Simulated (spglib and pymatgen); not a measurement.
A powder of LuBi is cubic.

Simulated powder pattern, Cu Kα, λ = 1.54184 Å (kinematic, ideal powder, no thermal factors, no anomalous dispersion; the 18 strongest lines at most, above 1 %, up to 2θ = 90°):

```
2θ (°)  I/Imax (%)
------  ----------
24.86          1.2
28.78          100
41.15           79
50.99           29
59.61           14
67.52           38
75.00           28
89.33          9.5
```

**Question.** What lattice and cell parameters give these lines?

**Answer.** With 1/d² = (h² + k² + l²)/a², the values of sin²θ stand in the ratios 3 : 4 : 8 : 12 : 16 : 20 : 24 : 32. Centring F, a = b = c = 6.204 Å, α = β = γ = 90.00°. Lines: 24.86° (111), 28.78° (200), 41.15° (220), 50.99° (222), 59.61° (400), 67.52° (420), 75.00° (422), 89.33° (440). The structure behind the pattern has space group Fm-3m (No. 225); the lines alone need not fix it.

Structure: Materials Project mp-568059, relaxed with DFT. By spglib and pymatgen, symprec 0.01 Å.
